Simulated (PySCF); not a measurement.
Stepwise substitution at one centre (In F-NH2). Isolated molecules, 0 K electronic values unless said otherwise. One relaxed conformer stands for each flexible species; it need not be the lowest. Strings in code marks are SMILES.

The S1 excitation (TDA) from two functionals at the same geometries (r2SCAN-D4/def2-TZVP), both in PySCF: PBE-D3(BJ)/def2-TZVP and r2SCAN-D4/def2-TZVP. Excitations are Tamm–Dancoff values on a coarser integration grid. The basis has no diffuse functions, so Rydberg states are missing or too high.

```json
[
 {"species": "0 of 3 F replaced by NH2 (`[F][In]([F])[F]`)", "PBE-D3(BJ)/def2-TZVP (eV)": "5.05", "r2SCAN-D4/def2-TZVP (eV)": "5.66"},
 {"species": "1 of 3 F replaced by NH2 (`[NH2][In]([F])[F]`)", "PBE-D3(BJ)/def2-TZVP (eV)": "4.30", "r2SCAN-D4/def2-TZVP (eV)": "4.76"},
 {"species": "2 of 3 F replaced by NH2 (`[NH2][In]([NH2])[F]`)", "PBE-D3(BJ)/def2-TZVP (eV)": "4.25", "r2SCAN-D4/def2-TZVP (eV)": "4.74"},
 {"species": "3 of 3 F replaced by NH2 (`[NH2][In]([NH2])[NH2]`)", "PBE-D3(BJ)/def2-TZVP (eV)": "4.15", "r2SCAN-D4/def2-TZVP (eV)": "4.68"}
]
```

Over these rows, drawn at random from the members with no instability flagged (it was tested for open shells, ions and some series alone), PBE minus r2SCAN-D4: mean -0.53 eV, from -0.61 eV to -0.46 eV.
